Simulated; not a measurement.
The crystal is AlGa2Sb3 (zincblende [001] superlattice).

The cell holds 12 atoms: 4 Ga, 6 Sb and 2 Al. Its edges and angles: a = 4.297 Å, b = 4.297 Å, c = 18.146 Å, α = 90.0°, β = 90.0°, γ = 90.0°. It derives from GaSb. Regions: GaSb, 8 atoms (4 Ga and 4 Sb); AlSb, 4 atoms (2 Al and 2 Sb). The structure's axis is c.

```xyz
12
Lattice="4.2972 0.0000 0.0000 0.0000 4.2971 0.0000 0.0000 0.0000 18.1461" Properties=species:S:1:pos:R:3 pbc="T T T"
Ga    0.0000    0.0000    0.7860
Sb    2.1486    0.0000    2.2867
Ga    2.1486    2.1485    3.7872
Sb    0.0000    2.1485    5.2885
Ga    0.0000    0.0000    6.7899
Sb    2.1486    0.0000    8.2904
Ga    2.1486    2.1485    9.7913
Sb    0.0000    2.1485   11.2984
Al    0.0000    0.0000   12.8281
Sb    2.1486    0.0000   14.3619
Al    2.1486    2.1485   15.8957
Sb    0.0000    2.1485   17.4251
```

The structure was relaxed with LDA. The runs that relaxed it are not among those shown. Spin-orbit coupling is left out unless a run names it.

Gaps computed with an electronic-structure code without a self-energy: LDA 0.45 eV, LDA+SOC 0.24 eV and HSE06 1.34 eV.

Estimate the G0W0@LDA gap with 4×4×2 mesh, 1397 empty bands, screening to 150 eV, PAW set soft_1 files.

About 1.14 eV: on its mesh the run moves the gap from 0.45 eV by +0.68 eV. A band edge moves to another state on the way. Among the scalar-relativistic levels given, HSE06 is nearest (+0.20 eV). Spin-orbit coupling is not in that value; its −0.22 eV at the LDA level would bring it to about 0.92 eV. Bands and cutoff are finite, so the gap is not at the basis limit. The miss can reach some tenths of an eV and take either sign; the mesh is an error of its own. The 4×4×2 mesh is coarse for this cell (its supercell is 17 Å along the shortest edge). The RPA ε∞ on it, from the LDA start, is 50.58, 56.88 and 56.93; such meshes misread the long-range screening, most where the gap is narrow. The RPA ε∞ on this mesh reaches over 25; with a narrow direct gap a coarse mesh can overstate it, and the correction is then too small. The many-body steps are scalar-relativistic: spin-orbit coupling is not in them.

Measured cost of this study's runs, whether or not they are used above (AlGa2Sb3, 12 atoms, cutoff 420 eV), all on 1 × NVIDIA H100 80GB HBM3 (shared by up to 6 runs) with 3 threads of AMD EPYC 7R13 (Zen 3), shared host:

| run | level | k-mesh | empty bands | screening cutoff | frequencies | wall time |
| --- | --- | --- | --- | --- | --- | --- |
| SCF and bands | LDA | 6×6×2 | – | – | – | 16 s |
| G0W0 | LDA | 4×4×2 | 1397 | 150 eV | contour deformation | 6.7 min |
| SCF and bands | HSE06 | 4×4×2 | – | – | – | 80 s |
| SCF and bands | LDA, spin-orbit | 6×6×2 | – | – | – | 12 s |

[Paths, hosts, dates, memory and timing lines, banners, echoed tables and standing remarks are left out of the program output.]

[Logs are printed without paths, hosts, clocks, repeated set-up lines and the standing remarks that a program may print on its own settings, such as how far it seeks lower states.]

[Runs of the session that timed out or met a known fault of the program may be left out.]

[Cells called generated may have been cut or substituted from an entry of the Crystallography Open Database or the Materials Project.]

[Hosts, paths, dates, database ids (printed as entryN), source tags and the programs' standing remarks are cut or masked in the printed files.]
